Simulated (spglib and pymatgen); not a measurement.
**Gd(NiSb)2 in I4/mmm**

Space group I4/mmm (No. 139); a = 4.328 Å, b = 4.328 Å, c = 10.688 Å, α = 90.00°, β = 90.00°, γ = 90.00°

```json
[
 {"atom": "Gd", "site": "2a", "symmetry": "4/mmm", "x": "0.0000", "y": "0.0000", "z": "0.0000"},
 {"atom": "Ni", "site": "4d", "symmetry": "-4m2", "x": "0.0000", "y": "0.5000", "z": "0.2500"},
 {"atom": "Sb", "site": "4e", "symmetry": "4mm", "x": "0.0000", "y": "0.0000", "z": "0.3659"}
]
```

How many optical modes are there at Γ, of which symmetry, and which show in IR and Raman spectra?

Point group 4/mmm, 5 atoms in the primitive cell, 15 modes. Γ = A1g + B1g + 2Eg + 3A2u + 3Eu. Acoustic: A2u + Eu. IR active: 2A2u + 2Eu. Raman active: A1g + B1g + 2Eg. Silent: none. (Labels as in phonopy's character tables, standard setting.)

The structure is the DFT-relaxed one (GGA, GGA+U or r2SCAN) of Materials Project entry mp-569296. Analysis: spglib and pymatgen, 0.01 Å.
